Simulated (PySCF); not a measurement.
Gas-phase reaction: 2 vinylsilane + 3 Si(CH3)4 → 5 ethylsilane + 2 C3H4 (allene)

Computed with PySCF and rigid-rotor harmonic-oscillator thermochemistry at 1 bar. † marks an energy on the PBE0/def2-TZVP geometry and frequencies. MP2 and CCSD(T) freeze the core. All species are closed-shell singlets. B3LYP is the form with VWN-RPA correlation. MP2 isn't extrapolated to the basis-set limit. CCSD(T) isn't extrapolated to the basis-set limit.

```csv
level,"ΔH°(298 K), kJ"
B3LYP/def2-TZVP†,___
CCSD(T)/def2-SVP†,552
MP2/def2-TZVPP†,___
PBE/def2-TZVP†,599
PBE0/def2-SVP†,601
LDA/def2-TZVP†,___
```

Q: What belongs in the gaps?

A: 
- B3LYP/def2-TZVP†, ΔH°(298 K), kJ: 569
- MP2/def2-TZVPP†, ΔH°(298 K), kJ: 682
- LDA/def2-TZVP†, ΔH°(298 K), kJ: 664
